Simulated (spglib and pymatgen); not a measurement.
# Ba(LuTe₂)₂ in Pnma

Space group Pnma (No. 62); a = 13.672 Å, b = 4.416 Å, c = 16.032 Å, α = β = γ = 90.00°

```json
[
 {"atom": "Ba", "site": "4c", "symmetry": ".m.", "x": "0.2386", "y": "0.2500", "z": "0.6695"},
 {"atom": "Lu", "site": "4c", "symmetry": ".m.", "x": "0.0812", "y": "0.2500", "z": "0.4031"},
 {"atom": "Lu", "site": "4c", "symmetry": ".m.", "x": "0.0576", "y": "0.2500", "z": "0.8898"},
 {"atom": "Te", "site": "4c", "symmetry": ".m.", "x": "0.0887", "y": "0.2500", "z": "0.0746"},
 {"atom": "Te", "site": "4c", "symmetry": ".m.", "x": "0.2962", "y": "0.2500", "z": "0.3446"},
 {"atom": "Te", "site": "4c", "symmetry": ".m.", "x": "0.3763", "y": "0.2500", "z": "0.0272"},
 {"atom": "Te", "site": "4c", "symmetry": ".m.", "x": "0.0278", "y": "0.7500", "z": "0.2843"}
]
```

Expand the sites to the full conventional cell.

28 atoms, in fractional coordinates:

```json
[
 {"atom": "Ba", "x": "0.2386", "y": "0.2500", "z": "0.6695"},
 {"atom": "Ba", "x": "0.2614", "y": "0.7500", "z": "0.1695"},
 {"atom": "Ba", "x": "0.7386", "y": "0.2500", "z": "0.8305"},
 {"atom": "Ba", "x": "0.7614", "y": "0.7500", "z": "0.3305"},
 {"atom": "Lu", "x": "0.0812", "y": "0.2500", "z": "0.4031"},
 {"atom": "Lu", "x": "0.4188", "y": "0.7500", "z": "0.9031"},
 {"atom": "Lu", "x": "0.5812", "y": "0.2500", "z": "0.0969"},
 {"atom": "Lu", "x": "0.9188", "y": "0.7500", "z": "0.5969"},
 {"atom": "Lu", "x": "0.0576", "y": "0.2500", "z": "0.8898"},
 {"atom": "Lu", "x": "0.4424", "y": "0.7500", "z": "0.3898"},
 {"atom": "Lu", "x": "0.5576", "y": "0.2500", "z": "0.6102"},
 {"atom": "Lu", "x": "0.9424", "y": "0.7500", "z": "0.1102"},
 {"atom": "Te", "x": "0.0887", "y": "0.2500", "z": "0.0746"},
 {"atom": "Te", "x": "0.4113", "y": "0.7500", "z": "0.5746"},
 {"atom": "Te", "x": "0.5887", "y": "0.2500", "z": "0.4254"},
 {"atom": "Te", "x": "0.9113", "y": "0.7500", "z": "0.9254"},
 {"atom": "Te", "x": "0.2038", "y": "0.7500", "z": "0.8446"},
 {"atom": "Te", "x": "0.2962", "y": "0.2500", "z": "0.3446"},
 {"atom": "Te", "x": "0.7038", "y": "0.7500", "z": "0.6554"},
 {"atom": "Te", "x": "0.7962", "y": "0.2500", "z": "0.1554"},
 {"atom": "Te", "x": "0.1237", "y": "0.7500", "z": "0.5272"},
 {"atom": "Te", "x": "0.3763", "y": "0.2500", "z": "0.0272"},
 {"atom": "Te", "x": "0.6237", "y": "0.7500", "z": "0.9728"},
 {"atom": "Te", "x": "0.8763", "y": "0.2500", "z": "0.4728"},
 {"atom": "Te", "x": "0.0278", "y": "0.7500", "z": "0.2843"},
 {"atom": "Te", "x": "0.4722", "y": "0.2500", "z": "0.7843"},
 {"atom": "Te", "x": "0.5278", "y": "0.7500", "z": "0.2157"},
 {"atom": "Te", "x": "0.9722", "y": "0.2500", "z": "0.7157"}
]
```

Structure: Materials Project mp-1192634, relaxed with DFT. (spglib and pymatgen; tolerance 0.01 Å.)
